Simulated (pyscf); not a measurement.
H₃Si–GeH₃ + H₂O → SiH₄ + HO–GeH₃, a four-centre exchange (singlet surface; Ge–Si, H–O broken, H–Si, Ge–O formed). Structures and frequencies: ωB97X-D3(BJ)/def2-SVP in PySCF. Energies in kcal/mol from the separated reactants.

GFN2-xTB: tblite. 

Question: In single points GFN2-xTB puts the saddle at 55.8 kcal/mol and the reaction energy at -19.7 kcal/mol. Should these be trusted to within a few kcal/mol? Compare with ωB97M-D3(BJ)/def2-TZVP.

Answer: ωB97M-D3(BJ)/def2-TZVP gives ΔE‡ = 48.4 kcal/mol and ΔE = -2.1 kcal/mol. GFN2-xTB lies 7.4 kcal/mol over it in the barrier and 17.6 kcal/mol under it in the reaction energy, so on this step it does not hold to within 3.0 kcal/mol. ωB97M-D3(BJ)/def2-TZVP has limits of its own. The same reactants have a lower exit, to HO–SiH₃ + GeH₄ (barrier +35.3 kcal/mol at ωB97M-D3(BJ)/def2-TZVP, against +48.4 kcal/mol here). This is the saddle that the search found; another between the same sides may lie lower. In the def2 sets elements up to Kr have no core potential.
